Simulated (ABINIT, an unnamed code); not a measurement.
An unnamed-code input for a self-consistent single point of KCl (P1, 2 atoms in the cell) (DFT, PBE, plane waves, default PAW files):

Input for the unnamed code:
```yaml
# KCl
crystal:
  lattice:
    - [0.000000, 3.141870, 3.141870]
    - [3.141870, 0.000000, 3.141870]
    - [3.141870, 3.141870, 0.000000]
  atoms:
    - { symbol: K, position: [-0.000927, -0.000386, -0.000260] }
    - { symbol: Cl, position: [0.500927, 0.500386, 0.500260] }
basis:
  ecutwfc: 30.9 Ry
kpoints:
  mp_grid:
    grid: [5, 5, 5]
hamiltonian:
  xc: pbe
  pseudopotentials:
    kind: paw
scf:
  occupations:
    method: fixed
output:
  forces: true
  eigenvalues: true
  stress: true
```

Question: Translate this input to ABINIT.

Answer: This is the input that was run; spellings and numerical settings could be chosen otherwise.

```
# KCl, PseudoDojo nc-sr-05 PBE standard
pp_dirpath "./"
pseudos "K.upf, Cl.upf"
acell 8.3965731586 8.3965731586 8.3965731586
rprim
         0.0000000000    0.7071067812    0.7071067812
         0.7071067812    0.0000000000    0.7071067812
         0.7071067812    0.7071067812    0.0000000000
natom 2
ntypat 2
znucl 19 17
typat 1 2
xred
         0.9990730000    0.9996140000    0.9997400000
         0.5009270000    0.5003860000    0.5002600000
ecut 1007 eV
occopt 1
nband 11
kptopt 1
ngkpt 5 5 5
nshiftk 1
shiftk 0 0 0
nstep 60
tolvrs 1.0e-10
diemac 12
prtwf 0
prtden 0
enunit 2
```

Basis settings and potentials, where a program has them, do not carry over. This input uses DFT, PBE, plane waves, norm-conserving pseudopotentials (PseudoDojo nc-sr-05 PBE standard). Both were run: pressure 0.84 GPa in the unnamed code and 0.83 in ABINIT; largest force 0.016 eV/Å in the unnamed code and 0.016 in ABINIT; gap on the mesh 5.204 eV in the unnamed code and 5.205 in ABINIT. The unnamed code's pressure is the one without its finite-basis correction.

On ABINIT: the starting cell comes from a database of computed structures (which also holds hypothetical and non-ambient phases and stackings), without a prior relaxation at this level. Its atoms were displaced at random from the sites of space group no. 225.

On the unnamed code: the starting cell comes from a database of computed structures (which also holds hypothetical and non-ambient phases and stackings), without a prior relaxation at this level. Its atoms were displaced at random from the sites of space group no. 225.
